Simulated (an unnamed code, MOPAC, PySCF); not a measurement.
Quantity: vertical ionisation energy (energy after one electron is removed minus that of the parent at the parent's geometry), in eV, for 25 gas-phase cases. Each level is set beside frozen-core CCSD(T)/cc-pVTZ (unnamed code) at the same geometry; that level has limits of its own, so these are differences and not errors against nature. The cases were drawn at random from main-group species without core potentials whose T1 diagnostic is under 0.02 (0.04 for open shells) and whose DFT solution showed no instability where it was tested. HF, MP2 and DFT values come from PySCF or the unnamed code, semi-empirical ones (differences of heats of formation) from MOPAC.

```
case                                             reference level  PBE-D3(BJ)/def2-TZVP
-----------------------------------------------  ---------------  --------------------
`O/[SiH]=[SiH]/[SiH3]` (H–O–Si–Si torsion 22°)              7.97                  7.86
`[SiH2]=C[SiH2][SiH3]` (Si–C–Si–Si torsion 0°)              8.92                  8.74
`SC1CC1` (H–S–C–C torsion 37°)                              8.84                  8.56
`[H]/B=C/C=B/[H]`                                           7.62                  7.44
`C[SiH]1CC1`                                                8.86                  8.65
`C/[SiH]=[SiH]\[SiH3]`                                      7.61                  7.48
`C=[SiH][SiH2][SiH3]` (C–Si–Si–Si torsion 111°)             8.48                  8.34
`C/C=C/N`                                                   8.05                  7.82
`[SiH3]/C=[SiH]\[SiH3]`                                     8.73                  8.54
`B=NB=C`                                                    8.03                  8.08
`B1[C@@H]2O[C@H]12`                                         9.33                  9.23
`[SiH3][Si@@H]1C[SiH2]1`                                    8.57                  8.40
`[H]/[O+]=C\C=O` (O–C–C–O torsion 180°)                    17.30                 17.14
`C#CCC`                                                    10.35                  9.95
`C1=CCC1`                                                   9.68                  9.43
`CO`                                                       10.94                 10.63
`C/C=C\S` (C–C–S–H torsion 0°)                              8.58                  8.31
`C=C1BO1`                                                   9.88                  9.84
`O[Si](=[SiH2])[SiH3]` (H–O–Si–Si torsion 29°)              7.74                  7.62
`CC#CC`                                                     9.74                  9.34
`C`                                                        14.35                 13.95
`BB1BC1`                                                    9.55                  9.45
`NC#CN`                                                     8.46                  8.13
`CN`                                                        9.65                  9.50
`NC1CC1`                                                    9.46                  8.97
```

```csv
level,cases,mean signed difference,mean absolute difference,largest
PBE-D3(BJ)/def2-TZVP,25,-0.211,0.214,-0.48
PBE0-D3(BJ)/def2-TZVP,9,-0.155,0.155,-0.205
TPSSh-D3(BJ)/def2-TZVP,6,-0.281,0.281,-0.399
r2SCAN-D4/def2-TZVP,5,-0.187,0.187,-0.289
ωB97X-D3(BJ)/def2-TZVP,9,-0.037,0.073,-0.117
frozen-core MP2/cc-pVTZ,25,+0.114,0.129,+0.50
B3LYP/6-31G*,23,-0.275,0.275,-0.46
PBE/6-31G*,22,-0.371,0.371,-0.74
SVWN5/6-31G*,19,-0.168,0.182,-0.62
minus the HOMO energy of AM1,24,+0.245,0.432,+1.03
minus the HOMO energy of B3LYP/6-31G*,24,-2.84,2.84,-3.75
minus the HOMO energy of HF/3-21G,24,+0.220,0.347,+1.87
minus the HOMO energy of HF/6-31G*,24,+0.162,0.397,+1.82
minus the HOMO energy of HF/STO-3G,24,-2.01,2.02,-4.17
minus the HOMO energy of PBE-D3(BJ)/def2-TZVP,25,-3.50,3.50,-4.91
minus the HOMO energy of PBE0-D3(BJ)/def2-TZVP,9,-2.06,2.06,-2.35
minus the HOMO energy of PM3,24,+0.251,0.48,+1.74
minus the HOMO energy of PM6,24,-0.239,0.408,-0.92
minus the HOMO energy of PM7,24,+0.356,0.49,+1.09
minus the HOMO energy of SVWN5/6-31G*,24,-3.72,3.72,-5.22
minus the HOMO energy of TPSSh-D3(BJ)/def2-TZVP,6,-3.17,3.17,-3.53
minus the HOMO energy of r2SCAN-D4/def2-TZVP,5,-3.42,3.42,-4.54
minus the HOMO energy of ωB97X-D3(BJ)/def2-TZVP,9,+0.178,0.178,+0.306
HF/6-31G*,23,-1.28,1.28,-1.80
HF/cc-pVTZ,25,-1.26,1.26,-1.61
```

PBE-D3(BJ)/def2-TZVP lies farthest off for `NC1CC1` (-0.48 eV); `C#CCC` (-0.407 eV); `C` (-0.401 eV). It lies closest for `C=C1BO1` (-0.035 eV); `B=NB=C` (+0.047 eV); `B1[C@@H]2O[C@H]12` (-0.095 eV).
